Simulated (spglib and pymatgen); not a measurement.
# LiNi₄O₅: a form to analyse

Space group I4/m (No. 87); a = b = 6.586 Å, c = 4.166 Å, α = β = γ = 90.00°

| atom | site | symmetry | x | y | z |
|---|---|---|---|---|---|
| Li | 2a | 4/m.. | 0.0000 | 0.0000 | 0.0000 |
| Ni | 8h | m.. | 0.2035 | 0.3988 | 0.0000 |
| O | 8h | m.. | 0.3090 | 0.1029 | 0.0000 |
| O | 2b | 4/m.. | 0.0000 | 0.0000 | 0.5000 |

Question: List the spots of the zero-order Laue zone for the beam along [100].

Answer: one of each Friedel pair, out to 0.96 1/Å (kinematic intensities, thin crystal, no double diffraction; above 0.5 % of the strongest):

```json
[
 {"hkl": "011", "g (1/Å)": "0.284", "d (Å)": "3.521", "I (%)": "3.5"},
 {"hkl": "0 1 -1", "g (1/Å)": "0.284", "d (Å)": "3.521", "I (%)": "3.5"},
 {"hkl": "020", "g (1/Å)": "0.304", "d (Å)": "3.293", "I (%)": "3.1"},
 {"hkl": "002", "g (1/Å)": "0.480", "d (Å)": "2.083", "I (%)": "100"},
 {"hkl": "031", "g (1/Å)": "0.515", "d (Å)": "1.942", "I (%)": "1.0"},
 {"hkl": "0 3 -1", "g (1/Å)": "0.515", "d (Å)": "1.942", "I (%)": "1.0"},
 {"hkl": "022", "g (1/Å)": "0.568", "d (Å)": "1.760", "I (%)": "1.5"},
 {"hkl": "0 2 -2", "g (1/Å)": "0.568", "d (Å)": "1.760", "I (%)": "1.5"},
 {"hkl": "040", "g (1/Å)": "0.607", "d (Å)": "1.646", "I (%)": "1.4"},
 {"hkl": "013", "g (1/Å)": "0.736", "d (Å)": "1.359", "I (%)": "1.0"},
 {"hkl": "0 1 -3", "g (1/Å)": "0.736", "d (Å)": "1.359", "I (%)": "1.0"},
 {"hkl": "042", "g (1/Å)": "0.774", "d (Å)": "1.292", "I (%)": "0.9"},
 {"hkl": "0 4 -2", "g (1/Å)": "0.774", "d (Å)": "1.292", "I (%)": "0.9"},
 {"hkl": "051", "g (1/Å)": "0.796", "d (Å)": "1.256", "I (%)": "4.5"},
 {"hkl": "0 5 -1", "g (1/Å)": "0.796", "d (Å)": "1.256", "I (%)": "4.5"},
 {"hkl": "004", "g (1/Å)": "0.960", "d (Å)": "1.042", "I (%)": "23"}
]
```

Coordinates from mp-677318 of the Materials Project (computed, not measured). (spglib and pymatgen; tolerance 0.01 Å.)
